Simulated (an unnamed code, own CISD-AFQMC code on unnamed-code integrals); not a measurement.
C2H2, SMILES `[C]=C` (charge 0, multiplicity 1).

Cartesian coordinates (Å):
SMILES: [C]=C
```xyz
4

C      1.2416    -0.0669    -0.0282
C     -0.0470     0.0020     0.0011
H     -0.6492    -0.9034     0.0079
H     -0.5454     0.9683     0.0193
```
Charge 0, multiplicity 1.

Frozen-core energies in cc-pVDZ from the unnamed code at a geometry from B3LYP-D3(BJ)/def2-TZVP; the HF reference has <S^2> = 0.00 (restricted, and unstable towards unrestricted orbitals) and the T1 diagnostic is 0.016.

| level | energy (Ha) |
|---|---|
| HF | -76.77333 |
| MP2 | -77.00263 |
| CCSD | -77.03386 |

Estimate the energies of CCSD(T), CCSDT, CCSDT(Q), phaseless AFQMC, CISD trial (own CISD-AFQMC code on the unnamed code integrals; ±0.38 mHa) and CCSDTQ, and give each level's difference from CCSDTQ.


```
level                                                                             energy (Ha)  difference from CCSDTQ (mHa)
--------------------------------------------------------------------------------  -----------  ----------------------------
MP2                                                                                 -77.00263                         42.13
CCSD                                                                                -77.03386                         10.91
CCSD(T)                                                                             -77.04322                          1.54
CCSDT                                                                               -77.04415                          0.61
CCSDT(Q)                                                                            -77.04478                         -0.01
phaseless AFQMC, CISD trial (own CISD-AFQMC code on the unnamed code integrals; ±0.38 mHa)    -77.04445                          0.31
CCSDTQ                                                                              -77.04476                          0.00
```
